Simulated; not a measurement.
Input and output of a self-consistent single point for MgSe (P1, 2 atoms in the cell) (unnamed code).

Method: PBEsol-D4, default PAW files made with PBE (plane waves; the unnamed code).

```xyz
2
Lattice="1.9129 1.1044 3.2739 -1.9129 1.1044 3.2739 0.0000 -2.2088 3.2739" Properties=species:S:1:pos:R:3 pbc="T T T"
Mg     0.0395     0.0148     7.5662
Se    -0.0395    -0.0148     2.2554
```

Reference input (self-consistent single point, DFT, PBEsol, plane waves, default PAW files made with PBE): basis.ecutwfc = 420 eV; kpoints.mp_grid.grid = 11 11 11; hamiltonian.xc = pbesol; hamiltonian.pseudopotentials = {kind: paw} (the program's default PAW files); scf.occupations.method = methfessel_paxton; scf.occupations.width = 0.05 eV. This run's input differs from it in these lines:

```diff
@@ -16,2 +16,3 @@
   xc: pbesol
+  dispersion: d4
   pseudopotentials:
```

Output, abridged:

```
SCF iter   1: F=—  HF=-7338.919106 eV  |F-HF|=—  |Δ(HF+E_count)|=         —  Δρ=2.51e-3  dr2=3.05e-3  ethr=1.77e-3  ⟨swp⟩=5.9  Hψ=55484  notcnv=0
all-band conjugate gradients solve this SCF's bands
preconditioner: auto → none
SCF iter   2: F=—  HF=-7338.917350 eV  |F-HF|=—  |Δ(HF+E_count)|=   1.76e-3  S|Δr|=    0.00e0  Δρ=1.02e-3  dr2=2.82e-4  ethr=1.17e-5  ⟨swp⟩=2.2  Hψ=22764  notcnv=0
SCF iter   3: F=—  HF=-7338.917347 eV  |F-HF|=—  |Δ(HF+E_count)|=   3.27e-6  S|Δr|=    0.00e0  Δρ=3.13e-4  dr2=2.36e-5  ethr=1.09e-6  ⟨swp⟩=2.0  Hψ=17594  notcnv=0
SCF iter   4: F=—  HF=-7338.917353 eV  |F-HF|=—  |Δ(HF+E_count)|=   6.38e-6  S|Δr|=    0.00e0  Δρ=7.65e-5  dr2=1.19e-6  ethr=9.08e-8  ⟨swp⟩=1.9  Hψ=12729  notcnv=0
SCF iter   5: F=-7338.917354 eV  HF=-7338.917354 eV  |F-HF|=1.16e-9  |Δ(HF+E_count)|=   5.15e-7  S|Δr|=    0.00e0  Δρ=4.60e-6  dr2=5.29e-9  ethr=3.85e-10  ⟨swp⟩=5.9  Hψ=51074  notcnv=0
SCF 1 converged in 5 iterations: F = -7338.917354 eV  dr2 = 5.29e-9
Stability not checked (fill_not_monotonic)
Free energy (F): -7338.917354 eV
Internal energy: -7338.917354 eV  (E = F + TS)
E sigma→0 (E₀):  -7338.917354 eV
Fermi energy:    8.312552 eV
--- Forces (eV/Å), atoms counted from 1 ---
  atom   1  Mg    -0.30645248    -0.09378761    -0.90457926
  atom   2  Se     0.30644938     0.09378709     0.90451673
--- Stress (GPa, compression-positive) ---
        2.526985      -1.518223       1.600036
       -1.518223       3.573815       0.490781
        1.600037       0.490781      -2.210539
  P = ⅓ Tr σ = 1.2968 GPa (12.968 kbar)
  The stress holds the Pulay correction. Without it, at fixed plane waves, as pw.x and ABINIT print it: P = 1.2865 GPa
```

The run converged in 5 iterations. Against the reference run the pressure goes from 2.54 to 1.30 GPa, the largest force hardly changes (0.962 to 0.960 eV/Å) and the gap on the mesh stays at 1.861 eV.

The starting cell was generated: these elements placed on a structure prototype, without a prior relaxation; it need not be a known phase or ordering of this composition. Its atoms were displaced at random. The unnamed code's pressure includes its estimate of the finite-basis (Pulay) stress.

Keys are those of the unnamed code.
